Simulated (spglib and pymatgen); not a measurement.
# Ge3F8 in P2₁/c

Space group P2₁/c (No. 14); a = 4.9594 Å, b = 5.0797 Å, c = 12.6183 Å, α = 90.00°, β = 112.29°, γ = 90.00°

| atom | site | symmetry | x | y | z |
|---|---|---|---|---|---|
| Ge | 4e | 1 | 0.6218 | 0.4062 | 0.1686 |
| Ge | 2a | -1 | 0.0000 | 0.0000 | 0.0000 |
| F | 4e | 1 | 0.2202 | 0.3016 | 0.0569 |
| F | 4e | 1 | 0.3252 | 0.8119 | 0.0356 |
| F | 4e | 1 | 0.0059 | 0.4424 | 0.3599 |
| F | 4e | 1 | 0.5872 | 0.0790 | 0.2477 |

Problem. Expand the sites to the full conventional cell.

Solution. 22 atoms, in fractional coordinates:

| atom | x | y | z |
|---|---|---|---|
| Ge | 0.3782 | 0.5938 | 0.8314 |
| Ge | 0.3782 | 0.9062 | 0.3314 |
| Ge | 0.6218 | 0.0938 | 0.6686 |
| Ge | 0.6218 | 0.4062 | 0.1686 |
| Ge | 0.0000 | 0.0000 | 0.0000 |
| Ge | 0.0000 | 0.5000 | 0.5000 |
| F | 0.2202 | 0.1984 | 0.5569 |
| F | 0.2202 | 0.3016 | 0.0569 |
| F | 0.7798 | 0.6984 | 0.9431 |
| F | 0.7798 | 0.8016 | 0.4431 |
| F | 0.3252 | 0.6881 | 0.5356 |
| F | 0.3252 | 0.8119 | 0.0356 |
| F | 0.6748 | 0.1881 | 0.9644 |
| F | 0.6748 | 0.3119 | 0.4644 |
| F | 0.0059 | 0.0576 | 0.8599 |
| F | 0.0059 | 0.4424 | 0.3599 |
| F | 0.9941 | 0.5576 | 0.6401 |
| F | 0.9941 | 0.9424 | 0.1401 |
| F | 0.4128 | 0.5790 | 0.2523 |
| F | 0.4128 | 0.9210 | 0.7523 |
| F | 0.5872 | 0.0790 | 0.2477 |
| F | 0.5872 | 0.4210 | 0.7477 |

Coordinates from mp-1190647 of the Materials Project (computed, not measured). By spglib and pymatgen, symprec 0.01 Å.
